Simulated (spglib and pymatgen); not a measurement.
# Ba₂Lu(CuO₂)₃ structure problem

Space group P4/mmm (No. 123); a = b = 3.8511 Å, c = 12.1112 Å, α = β = γ = 90.00°

| atom | site | symmetry | x | y | z |
|---|---|---|---|---|---|
| Ba | 2h | 4mm | 0.5000 | 0.5000 | 0.1963 |
| Lu | 1d | 4/mmm | 0.5000 | 0.5000 | 0.5000 |
| Cu | 1a | 4/mmm | 0.0000 | 0.0000 | 0.0000 |
| Cu | 2g | 4mm | 0.0000 | 0.0000 | 0.3694 |
| O | 4i | 2mm. | 0.0000 | 0.5000 | 0.3849 |
| O | 2g | 4mm | 0.0000 | 0.0000 | 0.1499 |

Q: List the spots of the zero-order Laue zone for the beam along [210].

A: one of each Friedel pair, out to 0.67 1/Å (kinematic intensities, thin crystal, no double diffraction; above 0.5 % of the strongest):

```tsv
hkl	g (1/Å)	d (Å)	I (%)
001	0.083	12.111	15
002	0.165	6.056	8.8
003	0.248	4.037	62
005	0.413	2.422	100
006	0.495	2.019	62
007	0.578	1.730	47
1 -2 0	0.581	1.722	6.6
1 -2 1	0.586	1.705	1.2
1 -2 -1	0.586	1.705	1.2
1 -2 2	0.604	1.657	4.5
1 -2 -2	0.604	1.657	4.5
1 -2 3	0.631	1.584	74
1 -2 -3	0.631	1.584	74
008	0.661	1.514	15
1 -2 4	0.668	1.497	27
1 -2 -4	0.668	1.497	27
```

Coordinates from mp-21868 of the Materials Project (computed, not measured). Analysis: spglib and pymatgen, 0.01 Å.
